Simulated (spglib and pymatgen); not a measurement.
Space group C2/c (No. 15); a = 12.934 Å, b = 10.116 Å, c = 6.566 Å, α = γ = 90.00°, β = 90.75°

```tsv
atom	site	symmetry	x	y	z
Eu	8f	1	0.1218	0.3730	0.4649
Eu	4e	2	0.0000	0.1004	0.7500
Ga	8f	1	0.2035	0.1218	0.0845
P	8f	1	0.3854	0.1739	0.0251
P	8f	1	0.1555	0.0865	0.4326
```

### Question
Do the factor-group analysis of the Γ-point phonons.

### Answer
Point group 2/m, 18 atoms in the primitive cell, 54 modes. Γ = 13Ag + 14Bg + 13Au + 14Bu. Acoustic: Au + 2Bu. IR active: 12Au + 12Bu. Raman active: 13Ag + 14Bg. Silent: none. (Labels as in phonopy's character tables, standard setting.)

Coordinates from mp-1189104 of the Materials Project (computed, not measured). Analysis: spglib and pymatgen, 0.01 Å.
